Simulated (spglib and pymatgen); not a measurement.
Space group F-43m (No. 216); a = 13.8554 Å, b = 13.8554 Å, c = 13.8554 Å, α = 90.00°, β = 90.00°, γ = 90.00°

| atom | site | symmetry | x | y | z |
|---|---|---|---|---|---|
| Gd | 16e | .3m | 0.3448 | 0.3448 | 0.3448 |
| Gd | 24f | 2.mm | 0.0000 | 0.0000 | 0.1866 |
| Gd | 24g | 2.mm | 0.2500 | 0.2500 | 0.5623 |
| Mg | 16e | .3m | 0.5792 | 0.5792 | 0.5792 |
| Ru | 16e | .3m | 0.1390 | 0.1390 | 0.1390 |

Question: Decompose the zone-centre vibrations into irreducible representations and say which are IR or Raman active.

Answer: Point group -43m, 24 atoms in the primitive cell, 72 modes. Γ = 5A1 + 5E + 7T1 + 12T2. Acoustic: T2. IR active: 11T2. Raman active: 5A1 + 5E + 11T2. Silent: 7T1. (Labels as in phonopy's character tables, standard setting.)

The structure is the DFT-relaxed one (GGA, GGA+U or r2SCAN) of Materials Project entry mp-1213042. Worked out with spglib and pymatgen to 0.01 Å.
